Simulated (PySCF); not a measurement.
Gas-phase reaction: H₂CSiH₂ + (CH₃)₂Si ⇌ Si₂H₆ + C₃H₄ (cyclic)

Energies from PySCF, thermal terms from the rigid-rotor harmonic-oscillator model, ideal gas at 1 bar. † marks an energy on the PBE0/def2-TZVP geometry and frequencies; other levels use their own. MP2 and CCSD(T) freeze the core. 6-31G* has spherical d functions here. All species are closed-shell singlets. No R ln 2 is added for the mirror-image form of (CH₃)₂Si. H₂CSiH₂, (CH₃)₂Si: computed as isolated molecules; such fragments, hydroxides, amides, oligomers or adducts are transient or little studied in the gas. MP2 isn't extrapolated to the basis-set limit; its ΔH°(298 K) is -11.4 kJ in def2-SVP and 13.1 kJ in def2-TZVPP. CCSD(T) isn't extrapolated to the basis-set limit; its ΔH°(298 K) is -1.1 kJ in def2-SVP and 20.1 kJ in def2-TZVPP. The harmonic model lacks anharmonicity and excited electronic states, which grow with temperature; levels with a mode under 35 cm⁻¹ are left out. Internal rotation in (CH₃)₂Si, Si₂H₆ is treated as a harmonic vibration of one conformer, which makes the entropy rough.

```tsv
level	ΔE electronic, kJ	ΔH°(298 K), kJ	ΔS°(298 K), J/K	ΔG°(1800 K), kJ
BLYP/def2-TZVP†	40	22	-26	68
CCSD(T)/def2-TZVPP†	38	20	-26	66
HF/6-31G*	8	-11	-33	49
MP2/def2-TZVPP†	31	13	-26	59
PBE/def2-TZVP†	27	9	-26	54
PBE0/def2-SVP†	6	-12	-26	34
PBE0/def2-TZVP	19	1	-26	47
ωB97M-V/def2-TZVP†	39	21	-26	67
```
ΔH° is lowest at PBE0/def2-SVP† and highest at BLYP/def2-TZVP†. No reference value is set beside these.
